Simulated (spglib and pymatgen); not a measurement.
## ScRe$_{2}$ in P6₃/mmc

Space group P6₃/mmc (No. 194); a = b = 5.280 Å, c = 8.575 Å, α = β = 90.00°, γ = 120.00°

```csv
atom,site,symmetry,x,y,z
Sc,4f,3m.,0.3333,0.6667,0.0625
Re,6h,mm2,0.3434,0.1717,0.2500
Re,2a,-3m.,0.0000,0.0000,0.0000
```

Task: Do the factor-group analysis of the Γ-point phonons.

Result: Point group 6/mmm, 12 atoms in the primitive cell, 36 modes. Γ = 2A1g + A2g + 2B1g + 2E1g + 3E2g + 3A2u + B1u + 3B2u + 4E1u + 3E2u. Acoustic: A2u + E1u. IR active: 2A2u + 3E1u. Raman active: 2A1g + 2E1g + 3E2g. Silent: A2g + 2B1g + B1u + 3B2u + 3E2u. (Labels as in phonopy's character tables, standard setting.)

Structure: Materials Project mp-11557, relaxed with DFT. Analysis: spglib and pymatgen, 0.01 Å.
